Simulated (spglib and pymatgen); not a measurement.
ZrNi4Sn: one structure

Space group F-43m (No. 216); a = b = c = 6.9275 Å, α = β = γ = 90.00°

| atom | site | symmetry | x | y | z |
|---|---|---|---|---|---|
| Zr | 4a | -43m | 0.0000 | 0.0000 | 0.0000 |
| Ni | 16e | .3m | 0.6254 | 0.6254 | 0.6254 |
| Sn | 4c | -43m | 0.2500 | 0.2500 | 0.2500 |

Q: List the spots of the zero-order Laue zone for the beam along [211].

A: one of each Friedel pair, out to 0.82 1/Å (kinematic intensities, thin crystal, no double diffraction; above 0.5 % of the strongest):

```csv
hkl,g (1/Å),d (Å),I (%)
1 -1 -1,0.250,4.000,1.3
0 2 -2,0.408,2.449,73
1 1 -3,0.479,2.089,100
1 -3 1,0.479,2.089,100
2 -2 -2,0.500,2.000,85
3 -3 -3,0.750,1.333,41
0 4 -4,0.817,1.225,99
```

Structure: Materials Project mp-30807, relaxed with DFT. Analysis: spglib and pymatgen, 0.01 Å.
